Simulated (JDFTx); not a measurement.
RbS(010) slab cut from bulk RbS (space group Immm, indices of the conventional cell, lattice of the Materials Project entry mp-558071, not re-optimised): 16 atoms in 12 planes, a 1x1 cell of 43.53 Å² (|a| = 4.995, |b| = 8.715 Å), 12.4 Å between the outermost planes, S outermost, slab composition Rb8S8, cell height 28.4 Å, 4×2×1 k mesh, Fermi smearing 0.003 Ha, no spin polarisation. Whether this polymorph is the ambient one wasn't checked.

Method: PBE, GBRV ultrasoft potentials, plane waves to 20/100 Ha, in JDFTx (a modified build). Vacuum. The outer atoms relax from bulk positions, keeping the cell's symmetry; the lattice is not PBE's own optimum in this code, and that strain can shift the moves by a few hundredths of an ångström. Input:

```
lattice \
  9.4389174308 0.0000000000 0.0000000000 \
  0.0000000000 16.4696812720 0.0000000000 \
  0.0000000000 0.0000000000 53.6682219394
coords-type Lattice
ion Rb 0.0000000000 0.2748600000 -0.1810352110 1
ion Rb 0.0000000000 0.7251400000 -0.1810352110 1
ion Rb 0.5000000000 0.7748600000 -0.0603450700 0
ion Rb 0.5000000000 0.2251400000 -0.0603450700 0
ion Rb 0.0000000000 0.2748600000 0.0603450700 0
ion Rb 0.0000000000 0.7251400000 0.0603450700 0
ion Rb 0.5000000000 0.7748600000 0.1810352110 1
ion Rb 0.5000000000 0.2251400000 0.1810352110 1
ion S 0.5000000000 0.5000000000 -0.2183019130 1
ion S 0.5000000000 0.5000000000 -0.1437685100 1
ion S 0.0000000000 0.0000000000 -0.0976117720 0
ion S 0.0000000000 0.0000000000 -0.0230783690 0
ion S 0.5000000000 0.5000000000 0.0230783690 0
ion S 0.5000000000 0.5000000000 0.0976117720 0
ion S 0.0000000000 0.0000000000 0.1437685100 1
ion S 0.0000000000 0.0000000000 0.2183019130 1
ion-species pseudo/rb_pbe_v1.upf
ion-species pseudo/s_pbe_v1.4.upf
elec-cutoff 20 100
elec-ex-corr gga-PBE
coulomb-interaction Slab 001
coulomb-truncation-embed 0 0 0
kpoint-folding 4 2 1
elec-smearing Fermi 0.003
lcao-params 10
elec-n-bands 69
converge-empty-states yes
electronic-scf nIterations 100 energyDiffThreshold 1e-07
ionic-minimize nIterations 10 energyDiffThreshold 1e-5 knormThreshold 4e-4
dump-name vac.$VAR
dump End State Ecomponents EigStats BandEigs Forces ElecDensity IonicPositions Fillings Kpoints Dtot
```

**Question.** How far do the free atoms of the upper face move along the normal, and how much energy is released?

**Answer.** S (atom 16) -0.03 Å, Rb (atom 7) 0.05 Å, Rb (atom 8) 0.05 Å, S (atom 15) -0.06 Å (positive: outward). The free energy falls by 0.086 eV per cell, 16 mJ/m².
